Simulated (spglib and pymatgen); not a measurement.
Simulated powder pattern, Fe Kα, λ = 1.93735 Å (kinematic, ideal powder, no thermal factors, no anomalous dispersion; the 14 strongest lines at most, above 1 %, up to 2θ = 90°):

| 2θ (°) | I/Imax (%) |
|---|---|
| 24.06 | 4.0 |
| 34.28 | 1.2 |
| 42.32 | 100 |
| 49.26 | 54 |
| 55.55 | 1.9 |
| 72.23 | 37 |
| 77.39 | 1.0 |
| 87.45 | 45 |

### Question
To which candidate does the pattern belong?
(A) Lu3AlN, Pm-3m (No. 221), a = b = c = 4.6031 Å, α = β = γ = 90.00°
(B) Tb3InN, Pm-3m (No. 221), a = b = c = 4.8258 Å, α = β = γ = 90.00°
(C) Lu2InNi2, Cmmm (No. 65), a = 3.8289 Å, b = 13.9890 Å, c = 3.5332 Å, α = β = γ = 90.00°
(D) Lu3InN, Pm-3m (No. 221), a = b = c = 4.6483 Å, α = β = γ = 90.00°

### Answer
D, Lu3InN, Pm-3m (No. 221), a = b = c = 4.6483 Å, α = β = γ = 90.00°

Other candidates: Lu2InNi2, DFT-relaxed, Materials Project mp-1068243; Tb3InN, DFT-relaxed, Materials Project mp-19769; Lu3AlN, DFT-relaxed, Materials Project mp-1017627.

Coordinates from mp-11733 of the Materials Project (computed, not measured). By spglib and pymatgen, symprec 0.01 Å.
